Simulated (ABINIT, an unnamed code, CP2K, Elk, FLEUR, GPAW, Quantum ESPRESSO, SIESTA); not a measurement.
Code comparison for YIn₃ (P1, 4 atoms in the cell)

Self-consistent single point, at a second geometry (lattice scaled by 0.98). First geometry:

```xyz
4
Lattice="4.6256 0.0000 0.0000 0.0000 4.6256 0.0000 0.0000 0.0000 4.6256" Properties=species:S:1:pos:R:3 pbc="T T T"
Y     -0.0266    -0.0195     0.0159
In    -0.0015     2.3033     2.2755
In     2.3330     0.0334     2.3738
In     2.3207     2.3084    -0.0396
```

Shared settings, as the unnamed code writes them: kpoints.mp_grid.grid = 4 4 4; scf.occupations.method = fermi_dirac; scf.occupations.width = 0.1 eV. Potentials and cutoffs stand in the table.

```tsv
code	model	ΔF from the first geometry (meV/atom)	pressure (GPa)	largest force (eV/Å)	cutoff
Quantum ESPRESSO	PBEsol, PseudoDojo standard norm-conserving (PBESOL) pseudopotentials	1.3	2.22	0.372	75 Ry
Elk	PBEsol, all-electron FP-LAPW, Elk's shipped species files, LAPW+lo basis	-4.4	–	–	rgkmax 7.5
SIESTA	GGA PBEsol, numerical atomic orbitals DZP, PseudoDojo PBEsol standard norm-conserving potentials (rewritten from UPF to PSML)	1.1	2.31	0.400	grid 350 Ry
CP2K	PBEsol, GPW, DZVP-MOLOPT-SR-GTH basis, GTH-PBE potentials (GTH_POTENTIALS)	5.0	2.70	0.376	grid 500 Ry
FLEUR	PBEsol, all-electron FLAPW (FLEUR), scalar-relativistic valence	0.9	–	0.373	Kmax 3.8 1/bohr
unnamed code	PBEsol, PAW files made with PBE	0.5	2.11	0.370	default
ABINIT	PBEsol, norm-conserving pseudopotentials (PseudoDojo nc-sr-04 PBEsol standard)	1.3	2.22	0.372	980 eV
GPAW	PBEsol, GPAW PAW datasets PBEsol (made by gpaw-setup)	-2.5	1.71	0.364	600 eV
```

Size of the force on each atom (eV/Å): Sizes of forces hide their directions.

| code | Y1 | In2 | In3 | In4 |
|---|---|---|---|---|
| Quantum ESPRESSO | 0.282 | 0.150 | 0.372 | 0.223 |
| SIESTA | 0.284 | 0.162 | 0.400 | 0.233 |
| CP2K | 0.288 | 0.151 | 0.376 | 0.227 |
| FLEUR | 0.284 | 0.151 | 0.373 | 0.223 |
| unnamed code | 0.282 | 0.150 | 0.370 | 0.221 |
| ABINIT | 0.282 | 0.150 | 0.372 | 0.223 |
| GPAW | 0.281 | 0.147 | 0.364 | 0.217 |

A dash marks a value that a program does not give, or that is left out as unsure.

The spread over the programs that give each value: ΔF from the first geometry within 9.4 meV/atom; pressure within 0.99 GPa; largest force within 0.036 eV/Å.

SIESTA and CP2K use small atom-centred bases, whose incompleteness enters pressures, forces and empty levels differently from a plane-wave cutoff. Elk and FLEUR treat all electrons, but the usual bases taken here (sphere radii, linearisation, local orbitals, empty states) were not tested for convergence, so the values are no reference for the others. The unnamed code's pressure is given at a fixed set of plane waves, as the other plane-wave codes print theirs.

The shared mesh is coarse (it stands for a supercell whose shortest vector is 18 Å), so the values are not converged in it.

The starting cell comes from a database of computed structures (which also holds hypothetical and non-ambient phases and stackings), without a prior relaxation at this level. Its atoms were displaced at random from the sites of space group no. 221. For this run, on top of that: lattice scaled by 0.98.

Keys are those of the unnamed code.
